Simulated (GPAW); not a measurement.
# Polarising 1T-GeClI monolayer with a field along the normal

The dipole of the cell at several fields, atoms fixed. What does the strongest field give, and what length does the slope stand for?

**Method.** GPAW 26.7.0, plane waves (400 eV), PAW setups, PBE, 9×9 mesh, a dipole layer in the vacuum; geometry relaxed without an applied field with GPAW. The cell's area is 14.72 Å², and e/ε0 = 180.95 V Å.

The runs, one held back:

```tsv
field (V/Å)	dipole (e Å)
−0.2	−0.1352
−0.1	−0.0956
−0.05	−0.0758
0.05	−0.0361
0.1	−0.0163
0.2	0.0235
0.3	?
```

**Question.** What is the dipole at 0.3 V/Å?

**Working.** A line through the 6 points has the slope α = 0.397 e Å per V/Å and the intercept p₀ = −0.0559 e Å (r.m.s. residual 5.0e−05). At 0.3 V/Å it gives p = −0.0559 + 0.397 × 0.3 = 0.0631 e Å; the run gives 0.0633 e Å, so the response stays linear to 0.1 % of the induced part. Dividing by ε0 and the area: α/(ε0 A) = 0.397 × 180.95 / 14.72 = 4.88 Å, against 3.18 Å between the outer nuclei. For a gapped layer this length is t(1 − 1/ε), so it fixes ε only once a thickness t is chosen.

**Limits.** This is the electronic response alone; ions that move would add to it in polar layers. No run was spin-polarised, so magnetic states weren't tested. Spin-orbit coupling is left out, which matters for the heavier atoms here. Layers with unlike faces were relaxed with their cell in a fully periodic cell without the dipole layer, so their atoms felt a small spurious field.

Measured cost of this study's runs, whether or not they are used above (GPAW, PBE, GeICl, 3 atoms, k-mesh 9×9), all on 1 thread of AMD EPYC 7B13 (Zen 3), shared host:

| run | cutoff | runs | wall time |
| --- | --- | --- | --- |
| relaxation | 600 eV | 1 | 5.8 min |
| whole script | 400 eV | 8 | 12 to 29 s each |

[Logs are printed without paths, hosts, clocks, repeated set-up lines and the standing remarks that a program may print on its own settings, such as how far it seeks lower states.]
